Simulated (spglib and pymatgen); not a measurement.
## CrAuS₂ in R-3m

```cif
data_Au3Cr3S6
_chemical_formula_sum 'Cr3 S6 Au3'
_space_group_name_H-M_alt 'R-3m :H'
_space_group_IT_number 166
_space_group_name_Hall '-R 3 2"'
_cell_length_a 3.54124
_cell_length_b 3.54124
_cell_length_c 21.32410
_cell_angle_alpha 90.000
_cell_angle_beta 90.000
_cell_angle_gamma 120.000
loop_
_atom_site_label
_atom_site_type_symbol
_atom_site_symmetry_multiplicity
_atom_site_Wyckoff_symbol
_atom_site_fract_x
_atom_site_fract_y
_atom_site_fract_z
_atom_site_occupancy
Cr1 Cr 3 b 0.00000 0.00000 0.50000 1
S1 S 6 c 0.00000 0.00000 0.10768 1
Au1 Au 3 a 0.00000 0.00000 0.00000 1
```

Q: Decompose the zone-centre vibrations into irreducible representations and say which are IR or Raman active.

A: Point group -3m, 4 atoms in the primitive cell, 12 modes. Γ = A1g + Eg + 3A2u + 3Eu. Acoustic: A2u + Eu. IR active: 2A2u + 2Eu. Raman active: A1g + Eg. Silent: none. (Labels as in phonopy's character tables, standard setting.)

Q: Which tensor components does the point group allow?

A: 
| Quantity | Value |
|---|---|
| Point group | -3m |
| Centre of inversion | yes |
| Chiral (Sohncke) group | no |
| Spontaneous polarisation | forbidden |
| Dielectric tensor | 2 independent; non-zero ε11, ε22, ε33 |
| Piezoelectric tensor | all zero |
| Elastic tensor | 6 independent; non-zero C11, C12, C13, C14, C22, C23, C24, C33, C44, C55, C56, C66 |

(Cartesian frame: a along x, b in the xy plane; Voigt indices.)

The structure is the DFT-relaxed one (GGA, GGA+U or r2SCAN) of Materials Project entry mp-7113. Worked out with spglib and pymatgen to 0.01 Å.
